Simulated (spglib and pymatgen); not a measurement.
Space group P-62m (No. 189); a = b = 7.5444 Å, c = 4.2283 Å, α = β = 90.00°, γ = 120.00°

```
atom  site  symmetry       x       y       z
----  ----  --------  ------  ------  ------
Dy      3g       m2m  0.4142  0.4142  0.5000
Mg      3f       m2m  0.0000  0.2437  0.0000
Ag      2c      -6..  0.3333  0.6667  0.0000
Ag      1b      -62m  0.0000  0.0000  0.5000
```

Q: Compute the powder pattern for Fe Kα radiation (λ = 1.93735 Å).

A: Simulated powder pattern, Fe Kα, λ = 1.93735 Å (kinematic, ideal powder, no thermal factors, no anomalous dispersion; the 30 strongest lines at most, above 1 %, up to 2θ = 90°):

| 2θ (°) | d (Å) | I/Imax (%) | hkl |
|---|---|---|---|
| 17.05 | 6.534 | 11 | (1 0 -1 0) |
| 26.49 | 4.228 | 16 | (0001) |
| 29.76 | 3.772 | 34 | (1 1 -2 0) |
| 31.67 | 3.550 | 5.2 | (1 0 -1 1) |
| 34.50 | 3.267 | 25 | (2 0 -2 0) |
| 40.26 | 2.815 | 85 | (1 1 -2 1) |
| 44.01 | 2.585 | 100 | (2 0 -2 1) |
| 46.19 | 2.469 | 23 | (2 1 -3 0) |
| 52.82 | 2.178 | 26 | (3 0 -3 0) |
| 54.03 | 2.132 | 23 | (2 1 -3 1) |
| 54.54 | 2.114 | 23 | (0002) |
| 57.58 | 2.011 | 1.2 | (1 0 -1 2) |
| 61.81 | 1.886 | 9.7 | (2 2 -4 0) |
| 63.37 | 1.844 | 8.8 | (1 1 -2 2) |
| 64.63 | 1.812 | 19 | (3 1 -4 0) |
| 66.15 | 1.775 | 8.4 | (2 0 -2 2) |
| 68.44 | 1.722 | 1.9 | (2 2 -4 1) |
| 71.12 | 1.666 | 24 | (3 1 -4 1) |
| 74.19 | 1.606 | 12 | (2 1 -3 2) |
| 79.37 | 1.517 | 17 | (3 0 -3 2) |
| 80.52 | 1.499 | 2.6 | (3 2 -5 0) |
| 85.60 | 1.426 | 4.6 | (4 1 -5 0) |
| 86.57 | 1.413 | 23 | (3 2 -5 1) |
| 86.99 | 1.407 | 7.9 | (2 2 -4 2) |
| 89.51 | 1.376 | 18 | (3 1 -4 2) |

Coordinates from mp-1078820 of the Materials Project (computed, not measured). By spglib and pymatgen, symprec 0.01 Å.
